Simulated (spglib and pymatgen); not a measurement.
Given:

```yaml
crystal:
  lattice:
    - [0.00000, 3.30620, 3.30620]
    - [3.30620, 0.00000, 3.30620]
    - [3.30620, 3.30620, 0.00000]
  atoms:
    - { symbol: Li, position: [0.25000, 0.25000, 0.25000] }
    - { symbol: Li, position: [0.75000, 0.75000, 0.75000] }
    - { symbol: Li, position: [0.50000, 0.50000, 0.50000] }
    - { symbol: Cd, position: [0.00000, 0.00000, 0.00000] }
```

Q: Reduce this cell to its standard setting and name the space group.

A: Cubic, point group m-3m, Pearson symbol cF16; the primitive cell holds 4 atoms. Sites, in one of the equivalent choices of origin:

Space group Fm-3m (No. 225); a = b = c = 6.6124 Å, α = β = γ = 90.00°

```
atom  site  symmetry       x       y       z
----  ----  --------  ------  ------  ------
Li      8c      -43m  0.2500  0.2500  0.2500
Li      4b      m-3m  0.5000  0.5000  0.5000
Cd      4a      m-3m  0.0000  0.0000  0.0000
```

Structure: Materials Project mp-867343, relaxed with DFT. Analysis: spglib and pymatgen, 0.01 Å.
